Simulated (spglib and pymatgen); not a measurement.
Given:

```
Co3H2Se3O10
1.0
    8.23073     0.00000     0.00000
    3.18881     7.72000     0.00000
    3.92720     1.74248     7.54203
Co H Se O
6 4 6 20
Direct
  0.00000   0.00000   0.00000
  0.50000   0.50000   0.50000
  0.65410   0.03460   0.80100
  0.34590   0.96540   0.19900
  0.71660   0.85680   0.39120
  0.28340   0.14320   0.60880
  0.03260   0.87370   0.69440
  0.96740   0.12630   0.30560
  0.94160   0.81280   0.59940
  0.05840   0.18720   0.40060
  0.57000   0.23310   0.23950
  0.43000   0.76690   0.76050
  0.79500   0.66910   0.06860
  0.20500   0.33090   0.93140
  0.17190   0.67440   0.29990
  0.82810   0.32560   0.70010
  0.30580   0.71600   0.38130
  0.69420   0.28400   0.61870
  0.54750   0.69490   0.56200
  0.45250   0.30510   0.43800
  0.20820   0.89850   0.75550
  0.79180   0.10150   0.24450
  0.53280   0.94570   0.67380
  0.46720   0.05430   0.32620
  0.94690   0.73230   0.45580
  0.05310   0.26770   0.54420
  0.70620   0.51610   0.25080
  0.29380   0.48390   0.74920
  0.59710   0.82910   0.03000
  0.40290   0.17090   0.97000
  0.86780   0.78510   0.14920
  0.13220   0.21490   0.85080
  0.19080   0.86090   0.12200
  0.80920   0.13910   0.87800
  0.91340   0.87020   0.69600
  0.08660   0.12980   0.30400
```

Q: Reduce this cell to its standard setting and name the space group.

A: Triclinic, point group -1, Pearson symbol aP36; the primitive cell holds 36 atoms. Sites, in one of the equivalent choices of origin:

Space group P-1 (No. 2); a = 8.231 Å, b = 8.353 Å, c = 8.680 Å, α = 69.01°, β = 63.10°, γ = 67.56°

```csv
atom,site,symmetry,x,y,z
Co,1a,-1,0.0000,0.0000,0.0000
Co,1h,-1,0.5000,0.5000,0.5000
Co,2i,1,0.6541,0.0346,0.8010
Co,2i,1,0.2834,0.1432,0.6088
H,2i,1,0.9674,0.1263,0.3056
H,2i,1,0.0584,0.1872,0.4006
Se,2i,1,0.5700,0.2331,0.2395
Se,2i,1,0.2050,0.3309,0.9314
Se,2i,1,0.1719,0.6744,0.2999
O,2i,1,0.3058,0.7160,0.3813
O,2i,1,0.4525,0.3051,0.4380
O,2i,1,0.7918,0.1015,0.2445
O,2i,1,0.4672,0.0543,0.3262
O,2i,1,0.0531,0.2677,0.5442
O,2i,1,0.7062,0.5161,0.2508
O,2i,1,0.5971,0.8291,0.0300
O,2i,1,0.1322,0.2149,0.8508
O,2i,1,0.1908,0.8609,0.1220
O,2i,1,0.0866,0.1298,0.3040
```

Structure: Materials Project mp-505097, relaxed with DFT. Worked out with spglib and pymatgen to 0.01 Å.
